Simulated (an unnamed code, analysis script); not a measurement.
# MnS (Rambergite): bilinear and biquadratic exchange by hand

Does a Heisenberg term describe MnS (Rambergite)? Work out the constants by hand from 90° and 180°, and test them at other angles.

Program: the unnamed code. Level of theory: PBEsol with U = 5.2 eV on Mn d, PAW set soft_2 (files made for PBE). Results are calculated unless marked as measured.

The database entry behind the starting cell differs from later determinations by our own check (about 0.3 % short against later determinations), so it need not match the best structure at ambient conditions.

## Step 1: Starting point

The structure is hexagonal, space group P6_3mc (No. 186). The conventional cell has a = 3.976 Å, b = 3.976 Å, c = 6.432 Å, α = 90.00°, β = 90.00°, γ = 120.00°. Nearest to Mn lie 4 S at 2.41 to 2.48 Å. Nearest to S lie 4 Mn at 2.41 to 2.48 Å. Farther neighbours and most contacts between anions are not listed.

The cell of this run holds 4 atoms, 2 of them with a starting moment; values «a cell» refer to the cell of the run in question.

## Step 2: One of the runs

File input.yaml:

```yaml
crystal:
  lattice:
    - [3.976, 0.0, 0.0]
    - [-1.988, 3.4433170054, 0.0]
    - [0.0, 0.0, 6.432]
  atoms:
    - { symbol: Mn, position: [0.3333333333, 0.6666666667, 0.0], spin: 4.33, spin_axis: [0.0, 0.0, 1.0] }
    - { symbol: Mn, position: [0.6666666667, 0.3333333333, 0.5], spin: 4.33, spin_axis: [0.0, 0.0, -1.0] }
    - { symbol: S, position: [0.3333333333, 0.6666666667, 0.385] }
    - { symbol: S, position: [0.6666666667, 0.3333333333, 0.885] }
kpoints:
  mp_grid: { grid: [5, 5, 3] }
hamiltonian:
  xc: pbesol
  hubbard: { sites: [{ species: Mn, l: d, u_eff: 5.2 }] }
  noncollinear_xc: locally_collinear
scf:
  occupations: { method: fermi_dirac, width: 0.05 }
  max_iter: 120
  convergence: { dr2_threshold: 1.0e-08 }
basis:
  ecutwfc: 420.0
magnetization:
  noncollinear: true
magnetic_configurations:
  lock: { kind: ray, floor_fraction: 0.5 }
  seed: rotate
  angular_fan:
    site: 1
    rotation_axis: [0, 1, 0]
    angles_deg: [0, 30, 60, 90, 135, 180]
```

Command:

```sh
dft run input.yaml --threads 2 --pin off --max-ram 5120MiB --backend cpu --events-out ev --progress --plain --runs-dir out
```

Numbers of over 12 decimals in the logs are rounded to 6 here.

Output:

```text
Mn: projections on atomic orbitals take those of the free atom [Ne] 3s2 3p6 3d5 4s2, of charge +0.00 (hamiltonian.pseudopotentials.projection_atoms); the dataset's partial waves leave at most 9.0e-7 of an orbital's norm unspanned inside its sphere
[...]
fan1.90                  converged      -9506.9493477                   +40.952     4.23e-3       8.47e-3      0    0     1
  fan1.135                 converged      -9506.9237034                   +66.558     2.89e-3       5.78e-3      0    0     1
  fan1.180                 converged      -9506.9132825                   +76.945    2.31e-15      4.62e-15      0    0     6
  no lower state was looked for behind 7 of the runs: none is made under a magnetisation constraint held to the close
[key lines of the parts left out:]
SCF converged after 10 iterations
Magnetization: |M| = 0.0000 μB,  M = (+0.0000, +0.0000, +0.0000) μB
Free energy (F): -9506.990228 eV
Fermi energy:    7.593518 eV
```

Run time: 3.9 min. Hardware: 2 threads of Arm Neoverse V2, shared host; peak memory 0.89 GiB; 7.8 min of CPU time.

## Step 3: The energies

The batch turns atom 1 of the input (counted from 0, Mn) about y, from the antiferromagnetic reference. Energies are those of the cell, corrected to the locked directions.

| angle θ (°) | E (meV) | turned moment (μB) |
| --- | --- | --- |
| 0 | 0.00 | 4.333 |
| 30 | ? | 4.336 |
| 60 | 22.08 | 4.342 |
| 90 | 40.95 | 4.350 |
| 135 | 66.56 | 4.362 |
| 180 | 76.95 | 4.366 |

Wanted: E at 30°.

## Step 4: Two constants

A bilinear term goes as cos θ and a biquadratic one as cos²θ, so E(θ) = A (1 − cos θ) + B sin²θ. At 180° the sine vanishes: A = E(180°)/2 = 76.95/2 = 38.475 meV. At 90°, E = A + B, so B = 40.95 − (38.475) = 2.475 meV.

| θ (°) | from A and B (meV) | computed (meV) |
| --- | --- | --- |
| 60 | 21.09 | 22.08 |
| 135 | 66.92 | 66.56 |

At 30°: 38.475 × 0.1340 + (2.475) × 0.2500 = 5.773 meV.

## Step 5: Results

| Property | Result |
| --- | --- |
| A | 38.5 meV |
| B | 2.48 meV |
| predicted at 30° | 5.77 meV |
| computed at 30° | 7.15 meV |

What this shows: The two constants predict 5.773 meV, and the batch gave 7.15 meV, so the form fails there. |B| is 6.4 % of |A|, so a Heisenberg term alone is not enough. A > 0: the reference is the lower of the two collinear ends. With two magnetic atoms a cell and E = −Σ J e·e over ordered pairs, A = 2 s J_sum with s = -1 for the reference, so the couplings of one atom to all images of the other sum to -19.2 meV. Couplings of the turned atom to its own images don't enter, and spin–orbit coupling is switched off. One collinear start was made, and the real order can be another. A gradient functional in the locally collinear form can put a small step between collinear and turned states, which the constants then hold.

[Logs and program files are shortened in this print: banners, set-up blocks, solver, clock and traceback lines can be left out without a mark of their own.]

[Logs are printed without paths, hosts, clocks, repeated set-up lines and the standing remarks that a program may print on its own settings, such as how far it seeks lower states.]

[Hosts, paths, dates, database ids (printed as entryN), source tags and the programs' standing remarks are cut or masked in the printed files.]
